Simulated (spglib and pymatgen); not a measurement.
## V$_{2}$Co$_{9}$W: a form to analyse

```cif
data_Co27V6W3
_chemical_formula_sum 'V6 Co27 W3'
_space_group_name_H-M_alt 'R3m :H'
_space_group_IT_number 160
_space_group_name_Hall 'R 3 -2"'
_cell_length_a 5.01439
_cell_length_b 5.01439
_cell_length_c 18.25109
_cell_angle_alpha 90.000
_cell_angle_beta 90.000
_cell_angle_gamma 120.000
loop_
_atom_site_label
_atom_site_type_symbol
_atom_site_symmetry_multiplicity
_atom_site_Wyckoff_symbol
_atom_site_fract_x
_atom_site_fract_y
_atom_site_fract_z
_atom_site_occupancy
V1 V 3 a 0.00000 0.00000 0.78191 1
V2 V 3 a 0.00000 0.00000 0.99973 1
Co1 Co 9 b 0.17187 0.34373 0.10972 1
Co2 Co 9 b 0.00829 0.50414 0.22254 1
Co3 Co 9 b 0.50173 0.00346 0.00074 1
W1 W 3 a 0.00000 0.00000 0.21932 1
```

Task: Compute the powder pattern for Cu Kα radiation (λ = 1.54184 Å).

Result: Simulated powder pattern, Cu Kα, λ = 1.54184 Å (kinematic, ideal powder, no thermal factors, no anomalous dispersion; the 30 strongest lines at most, above 1 %, up to 2θ = 90°):

```tsv
2θ (°)	I/Imax (%)	hkl
14.56	20	(0003)
21.03	25	(1 0 -1 1)
22.68	18	(0 1 -1 2)
28.37	11	(1 0 -1 4)
29.36	4.7	(0006)
32.03	9.4	(0 1 -1 5)
35.82	4.2	(1 1 -2 0)
38.85	14	(1 1 -2 3)
40.35	5.1	(1 0 -1 7)
41.90	38	(0 2 -2 1)
42.81	30	(2 0 -2 2)
44.69	54	(0009)
44.88	4.8	(0 1 -1 8)
46.31	100	(0 2 -2 4)
46.96	6.6	(1 1 -2 6)
48.80	88	(2 0 -2 5)
55.04	14	(0 2 -2 7)
56.27	5.2	(2 1 -3 1)
57.01	4.2	(1 2 -3 2)
58.70	12	(2 0 -2 8)
66.38	3.4	(0 3 -3 3)+(3 0 -3 3)
66.98	9.8	(0 2 -2 10)
67.42	3.1	(2 1 -3 7)
70.71	2.8	(1 2 -3 8)
71.57	6.0	(2 0 -2 11)
72.72	3.1	(1 1 -2 12)
75.90	30	(2 2 -4 0)
78.35	2.4	(2 1 -3 10)
81.67	16	(0 2 -2 13)
87.22	15	(2 0 -2 14)
```

Coordinates from mp-1216765 of the Materials Project (computed, not measured). Worked out with spglib and pymatgen to 0.01 Å.
